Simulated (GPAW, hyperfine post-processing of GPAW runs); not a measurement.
# LiV3O4F2: isotropic lines and sites in a paramagnetic 17O spectrum

Calculated values: DFT, revPBE+U, plane-wave PAW, GPAW setups, collinear spin, scalar-relativistic (GPAW), contact and point-dipole shifts scaled to 330 K with Θ = 0 K (a pure Curie law); spin-only moments, above the ordering temperature.

```cif
data_structure
_symmetry_space_group_name_H-M 'P 1'
_symmetry_Int_Tables_number 1
_cell_length_a 5.1700
_cell_length_b 5.1763
_cell_length_c 5.5230
_cell_angle_alpha 116.129
_cell_angle_beta 92.000
_cell_angle_gamma 118.947
_cell_volume 110.18
loop_
_atom_site_label
_atom_site_type_symbol
_atom_site_fract_x
_atom_site_fract_y
_atom_site_fract_z
_atom_site_occupancy
V1 V 0.65480 0.31281 0.93787 1
V2 V 0.35378 0.67866 0.01040 1
V3 V 0.86171 0.73972 0.57802 1
F4 F 0.45376 0.18875 0.26205 1
F5 F 0.07242 0.51448 0.25318 1
O6 O 0.24624 0.19304 0.74979 1
O7 O 0.94600 0.53090 0.76866 1
O8 O 0.71349 0.75437 0.24702 1
O9 O 0.58983 0.85637 0.79243 1
Li10 Li 0.10797 0.23089 0.40057 1
```

17O MAS at 11.7 T (67.6 MHz), 60 kHz, 330 K; contact and dipolar shift alone, no orbital or quadrupolar part; lines under 1.5 % of the strongest are left out. NMR lines, with heights relative to the strongest:

```
position (ppm)  intensity
       -6692.3         11
       -6561.7        8.4
       -5804.1         24
       -5673.6         32
       -5558.1        9.2
       -4916.0         92
       -4785.5         89
       -4670.0         25
       -4027.9         41
       -3897.3         34
       -3781.9         96
       -3550.4        6.8
       -3139.8        4.3
       -3009.2        7.4
       -2893.8         36
       -2662.3         29
       -2005.7        4.7
       -1774.2        100
        -886.0         31
           2.1        6.0
```

Q: Find the isotropic shifts among the lines and assign them to the O sites.

Sidebands are spaced by 888 ppm (the spinning rate over the resonance of 67.6 MHz). An isotropic line need not be the tallest: it is the area-weighted centre of its own family of sidebands, and the one that stays put when the rate is changed. Isotropic shifts: -4785 ppm for atom 6 (bonded to 3 V at 1.94 to 2.03 Å), reduced anisotropy -1674 ppm; -3782 ppm for atom 7 (bonded to 3 V at 1.95 to 2.04 Å), reduced anisotropy -1689 ppm; -1774 ppm for atom 8 (bonded to 3 V at 2.00 to 2.02 Å), reduced anisotropy -1515 ppm; -4916 ppm for atom 9 (bonded to 3 V at 1.94 to 2.01 Å), reduced anisotropy -1808 ppm. The families' total areas stand as 1:1:1:1; where areas are equal the match rests on the calculation.

Measured cost of this study's runs, whether or not they are used above (GPAW, SCF, revPBE+U, spin-polarised, LiV3O4F2, 10 atoms, k-mesh 5×5×4, cutoff 500 eV): 4 runs, 9.1 to 14 min each, on 4 MPI ranks of Arm Neoverse V2, shared host.

[Logs are printed without paths, hosts, clocks, repeated set-up lines and the standing remarks that a program may print on its own settings, such as how far it seeks lower states.]

[Hosts, paths, dates, database ids (printed as entryN), source tags and the programs' standing remarks are cut or masked in the printed files.]
